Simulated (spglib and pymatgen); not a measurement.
Space group P6₃/mmc (No. 194); a = b = 7.4303 Å, c = 5.8188 Å, α = β = 90.00°, γ = 120.00°

```csv
atom,site,symmetry,x,y,z
Nd,2d,-6m2,0.6667,0.3333,0.2500
Sm,6h,mm2,0.1666,0.3333,0.2500
```

### Question
Do the factor-group analysis of the Γ-point phonons.

### Answer
Point group 6/mmm, 8 atoms in the primitive cell, 24 modes. Γ = A1g + A2g + 2B1g + E1g + 3E2g + 2A2u + B1u + B2u + 3E1u + E2u. Acoustic: A2u + E1u. IR active: A2u + 2E1u. Raman active: A1g + E1g + 3E2g. Silent: A2g + 2B1g + B1u + B2u + E2u. (Labels as in phonopy's character tables, standard setting.)

### Question
State what symmetry allows for the dielectric, piezoelectric and elastic tensors.

### Answer
| Property | Result |
|---|---|
| Point group | 6/mmm |
| Centre of inversion | yes |
| Chiral (Sohncke) group | no |
| Spontaneous polarisation | forbidden |
| Dielectric tensor | 2 independent; non-zero ε11, ε22, ε33 |
| Piezoelectric tensor | all zero |
| Elastic tensor | 5 independent; non-zero C11, C12, C13, C22, C23, C33, C44, C55, C66 |

(Cartesian frame: a along x, b in the xy plane; Voigt indices.)

The structure is the DFT-relaxed one (GGA, GGA+U or r2SCAN) of Materials Project entry mp-1186333. Worked out with spglib and pymatgen to 0.01 Å.
